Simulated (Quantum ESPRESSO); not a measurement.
A self-consistent single point of a (110) slab of Ta (cut from a parent of space group no. 229; 3 atoms in the cell) with Quantum ESPRESSO.

Level of theory: PBE, GBRV 1.5 ultrasoft (PBE) pseudopotentials (plane waves; Quantum ESPRESSO).

```
Ta
1.0
    2.87217     0.00000     0.00000
   -3.82956     2.70791     0.00000
    0.00000     0.00000    18.69021
Ta
3
Direct
  0.00000   0.00000   0.37453
  0.00000   0.50000   0.50000
  0.00000   0.00000   0.62547
```

Reference input (self-consistent single point, DFT, PBE, plane waves, GBRV 1.5 ultrasoft (PBE) pseudopotentials): ecutwfc = 40 Ry; ecutrho = 320 Ry; occupations = smearing; smearing = gaussian; degauss = 0.0073499 Ry; potentials = {Ta: ta_pbe_v1.uspp.F.UPF}; K_POINTS = automatic 9 9 1 0 0 0; conv_thr = 1e-11 Ry; mixing_beta = 0.3. This run's input differs from it in these lines:

```diff
@@ -13,4 +13,4 @@
   ntyp = 1
-  ecutwfc = 40
-  ecutrho = 320
+  ecutwfc = 20
+  ecutrho = 160
   occupations = 'smearing'
```

Output (repeated stretches shortened):

```
     Self-consistent Calculation

     iteration #  1     ecut=    20.00 Ry     beta= 0.30

     negative rho (up, down):  2.910E-01 0.000E+00

     total energy              =    -424.74829639 Ry
     estimated scf accuracy    <       1.42303127 Ry

     iteration #  2     ecut=    20.00 Ry     beta= 0.30

     negative rho (up, down):  2.907E-01 0.000E+00

     total energy              =    -424.50812791 Ry
     estimated scf accuracy    <      12.75727795 Ry

     iteration #  3     ecut=    20.00 Ry     beta= 0.30

     negative rho (up, down):  2.891E-01 0.000E+00

     total energy              =    -425.23702834 Ry
     estimated scf accuracy    <       0.05838601 Ry

   [... 12 blocks of this kind left out ...]

     iteration # 16     ecut=    20.00 Ry     beta= 0.30

     negative rho (up, down):  2.885E-01 0.000E+00

     total energy              =    -425.26528890 Ry
     estimated scf accuracy    <          1.1E-10 Ry

     iteration # 17     ecut=    20.00 Ry     beta= 0.30

     negative rho (up, down):  2.885E-01 0.000E+00
     End of self-consistent calculation

     the Fermi energy is     4.1747 ev

!    total energy              =    -425.26528890 Ry
     estimated scf accuracy    <          2.3E-12 Ry
     smearing contrib. (-TS)   =      -0.00177445 Ry
     internal energy E=F+TS    =    -425.26351445 Ry

     convergence has been achieved in  17 iterations

     negative rho (up, down):  2.885E-01 0.000E+00

     Forces acting on atoms (cartesian axes, Ry/au):

     atom    1 type  1   force =     0.00000000    0.00000000    0.02059822
     atom    2 type  1   force =     0.00000000    0.00000000    0.00000000
     atom    3 type  1   force =     0.00000000    0.00000000   -0.02059822

     Total force =     0.029130     Total SCF correction =     0.000000

     negative rho (up, down):  2.885E-01 0.000E+00
          total   stress  (Ry/bohr**3)                   (kbar)     P=     -225.53
  -0.00159319   0.00000153   0.00000000         -234.37        0.22        0.00
   0.00000153  -0.00159213   0.00000000            0.22     -234.21        0.00
   0.00000000   0.00000000  -0.00141396            0.00        0.00     -208.00

   JOB DONE.
```

The run converged in 17 iterations. Against the reference run the free energy rises by 902 meV/atom and the largest force goes from 0.461 to 0.530 eV/Å.

The starting cell has typed, rounded lattice constants, without a prior relaxation at this level. The slab is cut from that crystal, and its faces are unrelaxed. Its lattice was rescaled by up to half a per cent. Spin polarisation is off.

Cost on one core of a shared machine: roughly 60 s.
